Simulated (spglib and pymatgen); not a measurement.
**Sr(GeIr)2 in I4/mmm**

```cif
data_Ge4Ir4Sr2
_chemical_formula_sum 'Sr2 Ge4 Ir4'
_space_group_name_H-M_alt 'I4/mmm'
_space_group_IT_number 139
_space_group_name_Hall '-I 4 2'
_cell_length_a 4.20427
_cell_length_b 4.20427
_cell_length_c 10.80154
_cell_angle_alpha 90.000
_cell_angle_beta 90.000
_cell_angle_gamma 90.000
loop_
_atom_site_label
_atom_site_type_symbol
_atom_site_symmetry_multiplicity
_atom_site_Wyckoff_symbol
_atom_site_fract_x
_atom_site_fract_y
_atom_site_fract_z
_atom_site_occupancy
Sr1 Sr 2 a 0.00000 0.00000 0.00000 1
Ge1 Ge 4 e 0.00000 0.00000 0.36871 1
Ir1 Ir 4 d 0.00000 0.50000 0.25000 1
```

Problem. Decompose the zone-centre vibrations into irreducible representations and say which are IR or Raman active.

Solution. Point group 4/mmm, 5 atoms in the primitive cell, 15 modes. Γ = A1g + B1g + 2Eg + 3A2u + 3Eu. Acoustic: A2u + Eu. IR active: 2A2u + 2Eu. Raman active: A1g + B1g + 2Eg. Silent: none. (Labels as in phonopy's character tables, standard setting.)

Coordinates from mp-978853 of the Materials Project (computed, not measured). Worked out with spglib and pymatgen to 0.01 Å.
